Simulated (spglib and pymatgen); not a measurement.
Space group Cmmm (No. 65); a = 4.195 Å, b = 17.446 Å, c = 4.183 Å, α = β = γ = 90.00°

```tsv
atom	site	symmetry	x	y	z
Pr	4j	m2m	0.5000	0.1418	0.5000
Ga	4i	m2m	0.0000	0.2093	0.0000
Ga	2d	mmm	0.5000	0.5000	0.5000
Ga	2b	mmm	0.0000	0.5000	0.0000
Ni	4i	m2m	0.0000	0.0719	0.0000
```

In the conventional cell, repeated periodically, the Ga atom at (0.0000, 0.5000, 0.0000) of the first cell is replaced by Sc; no atom relaxes.

**Question.** Give the symmetry of the changed crystal and its independent sites.

**Answer.** Orthorhombic, point group mmm (order 8, from 8), Pearson symbol oP16. Geometry alone; nothing is said of energy. Sites in one of the equivalent settings:

Space group Pmmm (No. 47); a = 4.183 Å, b = 4.195 Å, c = 17.446 Å, α = 90.00°, β = 90.00°, γ = 90.00°

```tsv
atom	site	symmetry	x	y	z
Pr	2s	mm2	0.5000	0.0000	0.3582
Pr	2t	mm2	0.5000	0.5000	0.1418
Ga	2q	mm2	0.0000	0.0000	0.2093
Ga	2r	mm2	0.0000	0.5000	0.2907
Ga	1b	mmm	0.5000	0.0000	0.0000
Ga	1e	mmm	0.0000	0.5000	0.0000
Ni	2q	mm2	0.0000	0.0000	0.0719
Ni	2r	mm2	0.0000	0.5000	0.4281
Ga	1h	mmm	0.5000	0.5000	0.5000
Sc	1c	mmm	0.0000	0.0000	0.5000
```

Structure: Materials Project mp-1025536, relaxed with DFT. (spglib and pymatgen; tolerance 0.01 Å.)
